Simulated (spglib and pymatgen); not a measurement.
# TmCdNi4: a form to analyse

A powder of TmCdNi₄ is cubic.

Simulated powder pattern, Cu Kα, λ = 1.54184 Å (kinematic, ideal powder, no thermal factors, no anomalous dispersion; the 18 strongest lines at most, above 1 %, up to 2θ = 90°):

| 2θ (°) | I/Imax (%) |
|---|---|
| 22.26 | 10 |
| 25.76 | 2.9 |
| 36.74 | 59 |
| 43.38 | 100 |
| 45.41 | 18 |
| 58.12 | 3.0 |
| 59.78 | 1.2 |
| 66.17 | 21 |
| 70.76 | 30 |
| 78.15 | 22 |
| 82.49 | 2.4 |
| 89.62 | 9.4 |

Question: Index the lines and give the lattice centring and cell parameters.

Answer: With 1/d² = (h² + k² + l²)/a², the values of sin²θ stand in the ratios 3 : 4 : 8 : 11 : 12 : 19 : 20 : 24 : 27 : 32 : 35 : 40. Centring F, a = b = c = 6.9182 Å, α = β = γ = 90.00°. Lines: 22.26° (111), 25.76° (200), 36.74° (220), 43.38° (311), 45.41° (222), 58.12° (331), 59.78° (420), 66.17° (422), 70.76° (511)+(333), 78.15° (440), 82.49° (531), 89.62° (620). The structure behind the pattern has space group F-43m (No. 216); the lines alone need not fix it.

Structure: Materials Project mp-1072553, relaxed with DFT. Worked out with spglib and pymatgen to 0.01 Å.
